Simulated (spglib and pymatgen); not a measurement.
Space group P-3m1 (No. 164); a = b = 6.388 Å, c = 4.961 Å, α = β = 90.00°, γ = 120.00°

```csv
atom,site,symmetry,x,y,z
Cs,2d,3m.,0.6667,0.3333,0.3032
Zr,1a,-3m.,0.0000,0.0000,0.0000
F,6i,.m.,0.1528,0.3057,0.2231
```

Do the factor-group analysis of the Γ-point phonons.

Point group -3m, 9 atoms in the primitive cell, 27 modes. Γ = 3A1g + A2g + 4Eg + A1u + 4A2u + 5Eu. Acoustic: A2u + Eu. IR active: 3A2u + 4Eu. Raman active: 3A1g + 4Eg. Silent: A2g + A1u. (Labels as in phonopy's character tables, standard setting.)

The structure is the DFT-relaxed one (GGA, GGA+U or r2SCAN) of Materials Project entry mp-7903. By spglib and pymatgen, symprec 0.01 Å.
